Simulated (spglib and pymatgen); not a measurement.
**TlI₃ structure problem**

```
CELL_PARAMETERS angstrom
     10.54374     0.00000     0.00000
      0.00000     6.47474     0.00000
      0.00000     0.00000     9.76610
ATOMIC_POSITIONS crystal
  Tl 0.32470 0.25000 0.02453
  Tl 0.67530 0.75000 0.97547
  Tl 0.17530 0.75000 0.52453
  Tl 0.82470 0.25000 0.47547
  I  0.15026 0.25000 0.34950
  I  0.84974 0.75000 0.65050
  I  0.34974 0.75000 0.84950
  I  0.65026 0.25000 0.15050
  I  0.37367 0.25000 0.54348
  I  0.62633 0.75000 0.45652
  I  0.12633 0.75000 0.04348
  I  0.87367 0.25000 0.95652
  I  0.58183 0.25000 0.73297
  I  0.41817 0.75000 0.26703
  I  0.91817 0.75000 0.23297
  I  0.08183 0.25000 0.76703
```

**Question.** Give the reciprocal lattice vectors (with 2π) and the volume of the Brillouin zone.

**Answer.** rows in 1/Å:
```
0.5959  0.0000  0.0000
0.0000  0.9704  0.0000
0.0000  0.0000  0.6434
```

Zone volume 0.3721 Å⁻³.

**Question.** Reduce the Γ-centred 3×5×4 Monkhorst–Pack mesh by symmetry and time reversal: how many points are left?

**Answer.** 18 of 60.

The structure is the DFT-relaxed one (GGA, GGA+U or r2SCAN) of Materials Project entry mp-28329. (spglib and pymatgen; tolerance 0.01 Å.)
